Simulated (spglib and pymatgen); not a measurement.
Space group P2₁/c (No. 14); a = 6.973 Å, b = 17.409 Å, c = 6.910 Å, α = γ = 90.00°, β = 118.96°

| atom | site | symmetry | x | y | z |
|---|---|---|---|---|---|
| Rb | 4e | 1 | 0.7644 | 0.2112 | 0.0506 |
| Rb | 4e | 1 | 0.3610 | 0.4196 | 0.0045 |
| Rb | 4e | 1 | 0.2189 | 0.3096 | 0.4537 |
| Rb | 4e | 1 | 0.7714 | 0.0049 | 0.0421 |
| Fe | 4e | 1 | 0.1430 | 0.5972 | 0.0004 |
| O | 4e | 1 | 0.0416 | 0.1765 | 0.4968 |
| O | 4e | 1 | 0.5805 | 0.1006 | 0.2428 |
| O | 4e | 1 | 0.1665 | 0.8953 | 0.2399 |
| O | 2c | -1 | 0.0000 | 0.0000 | 0.5000 |

Q: List the spots of the zero-order Laue zone for the beam along [111].

A: one of each Friedel pair, out to 0.61 1/Å (kinematic intensities, thin crystal, no double diffraction; above 0.5 % of the strongest):

```tsv
hkl	g (1/Å)	d (Å)	I (%)
1 -1 0	0.174	5.758	0.9
2 -1 -1	0.293	3.418	20
1 1 -2	0.295	3.389	2.1
1 -2 1	0.306	3.267	2.3
2 0 -2	0.334	2.990	100
2 -2 0	0.347	2.879	2.3
3 -1 -2	0.444	2.253	1.3
2 1 -3	0.447	2.239	23
3 -2 -1	0.451	2.216	3.8
1 2 -3	0.456	2.195	1.1
2 -3 1	0.466	2.147	3.7
1 -3 2	0.467	2.139	3.2
3 -3 0	0.521	1.919	1.2
4 -2 -2	0.585	1.709	6.2
4 -1 -3	0.604	1.657	32
2 -4 2	0.612	1.634	2.7
```

Structure: Materials Project mp-561139, relaxed with DFT. Analysis: spglib and pymatgen, 0.01 Å.
